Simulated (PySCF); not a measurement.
C₄H₉O, SMILES [CH2]CCCO, multiplicity 2. Atoms are numbered in the order given.

```xyz
14

C     -1.9740     0.2942     0.9190
C     -1.4581    -0.3217    -0.3334
C      0.0303    -0.6813    -0.2873
C      0.9373     0.5378    -0.1702
O      2.3084     0.2048    -0.1852
H     -1.5938    -0.0338     1.8925
H     -2.8492     0.9491     0.9109
H     -1.6522     0.3463    -1.1940
H     -2.0317    -1.2468    -0.5631
H      0.2156    -1.3529     0.5746
H      0.3193    -1.2462    -1.1900
H      0.6617     1.1232     0.7332
H      0.7733     1.2038    -1.0351
H      2.4760    -0.3552     0.5839
```
Charge 0, spin multiplicity 2.

Geometry: r2SCAN-D4/def2-SVP. The isomer is the one that the SMILES or the coordinates give; other isomers of the formula were not compared. One conformer was computed; it need not be the lowest.

The numbers are results of PBE/def2-TZVP (PySCF), not measurements.

Gas-phase values at a fixed geometry.

```json
{
 "total_energy": "-232.77810 hartree",
 "α spin, highest occupied and lowest empty level": "-4.63 and 0.22 eV",
 "β spin, highest occupied and lowest empty level": "-6.16 and -2.50 eV",
 "dipole_moment": "1.52 D",
 "quadrupole, principal values (traceless, Buckingham form, about the centre of nuclear charge)": "-8.13, 0.21, 7.92 D·Å",
 "mean_static_polarisability": "56.6 bohr³ (8.38 Å³)",
 "polarisability_principal_values": "50.8, 53.9, 65.1 bohr³",
 "⟨S²⟩": "0.754 (pure state 0.75)"
}
```
